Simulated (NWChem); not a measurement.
```tsv
	SMILES	formula	geometry optimised at
A	O=C=[N][InH2]	CH2InNO	PBE0/def2-SVP
B	[F][Be][NH2]	BeNH2F	PBE0/def2-SVP
C	O=C=[N][AlH2]	CH2AlNO	PBE0/def2-SVP
D	[NH2][Cd][F]	CdNH2F	PBE0/def2-SVP
```

Rank by static isotropic polarisability, lowest first, as NWChem gives it at CAM-B3LYP/def2-SVPD; def2 core potentials past Kr. Flexible species stand in one conformer each, which need not be the lowest.

B (23.1 bohr³), D (36.9 bohr³), C (48.8 bohr³), A (57.5 bohr³)
